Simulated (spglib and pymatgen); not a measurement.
**Ce2CuGe3: a form to analyse**

Space group P-6m2 (No. 187); a = 4.2722 Å, b = 4.2722 Å, c = 7.9843 Å, α = 90.00°, β = 90.00°, γ = 120.00°

```csv
atom,site,symmetry,x,y,z
Ce,2i,3m.,0.6667,0.3333,0.2481
Cu,1a,-6m2,0.0000,0.0000,0.0000
Ge,1b,-6m2,0.0000,0.0000,0.5000
Ge,1c,-6m2,0.3333,0.6667,0.0000
Ge,1d,-6m2,0.3333,0.6667,0.5000
```

### Question
Which reflections appear in the electron diffraction pattern down [001]?

### Answer
one of each Friedel pair, out to 0.72 1/Å (kinematic intensities, thin crystal, no double diffraction; above 0.5 % of the strongest):

```tsv
hkl	g (1/Å)	d (Å)	I (%)
100	0.270	3.700	15
1 -1 0	0.270	3.700	15
010	0.270	3.700	15
2 -1 0	0.468	2.136	100
110	0.468	2.136	100
1 -2 0	0.468	2.136	100
200	0.541	1.850	3.8
2 -2 0	0.541	1.850	3.8
020	0.541	1.850	3.8
3 -1 0	0.715	1.398	2.0
3 -2 0	0.715	1.398	2.0
210	0.715	1.398	2.0
2 -3 0	0.715	1.398	2.0
120	0.715	1.398	2.0
1 -3 0	0.715	1.398	2.0
```

The structure is the DFT-relaxed one (GGA, GGA+U or r2SCAN) of Materials Project entry mp-1226816. Worked out with spglib and pymatgen to 0.01 Å.
